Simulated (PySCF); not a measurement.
Gas-phase reaction: 2 SiH₃F + NH₃ = 2 SiH₃ + 2 HF + NH

Energies from PySCF, thermal terms from the rigid-rotor harmonic-oscillator model, ideal gas at 1 bar. The comparison is the NASA 1993 polynomial table, which mixes measured and estimated data. After a fit of one offset per element over all species, the range-separated, M06-2X, PBE0/def2-QZVP and CCSD(T)/def2-TZVPP enthalpies, where run, lie to one side of the table for SiH₃F (+16 kJ/mol), SiH₃ (-20 kJ/mol): a fault of the table's entry, another state or a shared error of the levels is possible; this was not checked at source. † marks an energy on the PBE0/def2-TZVP geometry and frequencies; other levels use their own. MP2 and CCSD(T) freeze the core. 6-31G* has spherical d functions here. Open shells (unrestricted): SiH₃ (multiplicity 2), NH (multiplicity 3); the rest are closed-shell singlets. For this reaction the table lies outside the span of B3LYP, CCSD(T), M06-2X, MP2, PBE0, r2SCAN, ωB97M-V, ωB97X-V in their largest bases here; which side is off was not settled. MP2 isn't extrapolated to the basis-set limit; its ΔH°(298 K) is 915.5 kJ in def2-SVP and 974.5 kJ in def2-TZVPP. CCSD(T) isn't extrapolated to the basis-set limit; its ΔH°(298 K) is 880.4 kJ in def2-SVP and 934.5 kJ in def2-TZVPP. The harmonic model lacks anharmonicity and excited electronic states, which grow with temperature; levels with a mode under 35 cm⁻¹ are left out. The table's entry may be an old estimate for SiH₃F, SiH₃, NH (not checked at source).

ΔH° and ΔS° at 298 K: table 1030 kJ, 292 J/K; BLYP/def2-TZVP† 935 kJ, 293 J/K; CCSD(T)/def2-SVP† 880 kJ, 293 J/K; HF/6-31G* 756 kJ, 294 J/K; MP2/def2-TZVPP† 974 kJ, 293 J/K.

Problem. With the heat capacities included, give log10 K at 800, 1200, 1600, 2000, 2500 K for each.

Solution. 
| T (K) | table | BLYP/def2-TZVP† | CCSD(T)/def2-SVP† | HF/6-31G* | MP2/def2-TZVPP† |
|---|---|---|---|---|---|
| 800 | -51.6 | -45.3 | -41.7 | -33.5 | -47.9 |
| 1200 | -29.0 | -24.8 | -22.4 | -16.9 | -26.5 |
| 1600 | -17.8 | -14.6 | -12.8 | -8.6 | -15.9 |
| 2000 | -11.1 | -8.5 | -7.1 | -3.6 | -9.6 |
| 2500 | -5.8 | -3.7 | -2.6 | 0.3 | -4.5 |
Ten kJ in ΔG° is worth 0.65 decades in K at 800 K and 0.21 at 2500 K. Holding ΔH° and ΔS° at their 298 K values would give -6.3 (table), -4.2 (BLYP/def2-TZVP†), -3.1 (CCSD(T)/def2-SVP†) at 2500 K.
